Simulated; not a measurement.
A user runs the unnamed code on a (110) slab of Y (cut from a parent of space group no. 194; 6 atoms in the cell) and asks whether the run is sound. The aim is a self-consistent single point with DFT, LDA (PW92), plane waves, default PAW files made with PBE.

Cell that was meant: a = 5.8792 Å, b = 6.3091 Å, c = 17.6426 Å, α = 90.00°, β = 90.00°, γ = 90.00°.

Part of the input:

```yaml
crystal:
  lattice:
    - [3.11111700, 0.00000000, 0.00000000]
    - [0.00000000, 3.33864000, 0.00000000]
    - [0.00000000, 0.00000000, 9.33606200]
  atoms:
    - { symbol: Y, position: [0.74378700, 0.07688300, 0.40127300] }
    - { symbol: Y, position: [0.26392400, 0.41758100, 0.40208800] }
```

Log, with long lists cut:

```
WARN basis.ecutwfc = 420 eV, the default
WARN dft: RAYON_NUM_THREADS=1 ignored (pool sized by the plan → 1); use --threads N
   [... lines left out ...]
k-points: 16 of 30 (time reversal used)
PAW frozen core: Y, regenerated for the run's functional, and the local potential with it
Initial density: superposition of atomic densities (neutral atoms: chi_scale 0, normalization atom), corrected by the library's trained network
Initial wavefunctions: pseudopotential atomic-orbital guess
Eigensolver: davidson
Functional: x = slater, c = lda
SCF iter   1: F=—  HF=-22316.620910 eV  |F-HF|=—  |Δ(HF+E_count)|=         —  Δρ=1.43e-1  dr2=4.19e1  ethr=1.77e-3  ⟨swp⟩=16.6  Hψ=5984  notcnv=0
all-band conjugate gradients solve this SCF's bands
preconditioner: auto → LDOS
SCF iter   2: F=—  HF=-22315.069631 eV  |F-HF|=—  |Δ(HF+E_count)|=    1.55e0  Δρ=1.15e-1  dr2=2.02e1  ethr=1.77e-3  ⟨swp⟩=7.7  Hψ=3912  notcnv=0  defer=11
   [... lines left out ...]
SCF iter   8: F=—  HF=-22308.246509 eV  |F-HF|=—  |Δ(HF+E_count)|=   1.49e-5  Δρ=9.98e-5  dr2=1.21e-5  ethr=3.61e-7  ⟨swp⟩=4.2  Hψ=1681  notcnv=0  defer=12
SCF iter   9: F=—  HF=-22308.246509 eV  |F-HF|=—  |Δ(HF+E_count)|=   4.01e-8  Δρ=2.97e-5  dr2=8.65e-7  ethr=1.84e-8  ⟨swp⟩=4.8  Hψ=2125  notcnv=0  defer=12
SCF iter  10: F=-22308.246509 eV  HF=-22308.246509 eV  |F-HF|=1.22e-8  |Δ(HF+E_count)|=   6.53e-8  Δρ=8.80e-6  dr2=6.26e-8  ethr=1.52e-10  ⟨swp⟩=27.6  Hψ=7711  notcnv=0
SCF 1 converged in 10 iterations: F = -22308.246509 eV  dr2 = 6.26e-8
Free energy (F): -22308.246509 eV
Internal energy: -22308.162087 eV  (E = F + TS)
E sigma→0 (E₀):  -22308.204298 eV
Entropy (-TS):   -0.084422 eV (-14.070 meV/atom)
Fermi energy:    17.808281 eV
--- Forces (eV/Å), atoms counted from 1 ---
  atom   1  Y      9.54171617    -3.65722660   -72.36930798
  atom   2  Y     -7.06256376     5.68996223   -74.00007709
  atom   3  Y     -1.08907557    -7.12671840     2.05491130
  atom   4  Y     -7.66856787     6.10863889     2.27520637
  atom   5  Y     -3.10945110    -5.93398558    69.23293365
  atom   6  Y      9.38792587     4.91932167    72.80594871
--- Stress (GPa, compression-positive) ---
      688.289252       1.308918       5.640226
        1.308917     664.286363      -4.493322
        5.640224      -4.493320     441.721223
  P = ⅓ Tr σ = 598.0989 GPa (5980.989 kbar)
  The stress holds the Pulay correction. Without it, at fixed plane waves, as pw.x and ABINIT print it: P = 598.0075 GPa
```

Problem. Is this run sound? If not, what is wrong?

Solution. The run is not sound. The fault is this: lattice multiplied by the bohr radius once too often. 1 bohr is 0.529 Å, so a mix-up scales every length by 1.89 or 0.529 and the volume by 6.75 or 0.148. To fix it, give the lengths in the unit that the key or card expects. The run converged in 10 iterations without an error; against the sound input the free energy rises by 26.6 eV/atom and the largest force goes from 0.849 to 74.55 eV/Å.

An input that runs soundly differs in these lines (not the only fix; some lines may just follow from the change or write a value another way):
```diff
-    - [3.11111700, 0.00000000, 0.00000000]
-    - [0.00000000, 3.33864000, 0.00000000]
-    - [0.00000000, 0.00000000, 9.33606200]
+    - [5.87916000, 0.00000000, 0.00000000]
+    - [0.00000000, 6.30911600, 0.00000000]
+    - [0.00000000, 0.00000000, 17.64260000]
```

With that input, the run converged in 8 iterations: free energy E − TS (on the zero of these files) -22467.6409 eV; Fermi level (on the code's own zero) 0.69 eV; pressure averaged over the cell with its vacuum -1.93 GPa; largest force (vector length) 0.849 eV/Å (DFT, LDA (PW92), plane waves, default PAW files made with PBE).

On the sound input: the starting cell comes from a database of computed structures (which also holds hypothetical and non-ambient phases and stackings), without a prior relaxation at this level. The slab is cut from that crystal, and its faces are unrelaxed. Its atoms were displaced at random.

Keys are those of the unnamed code.
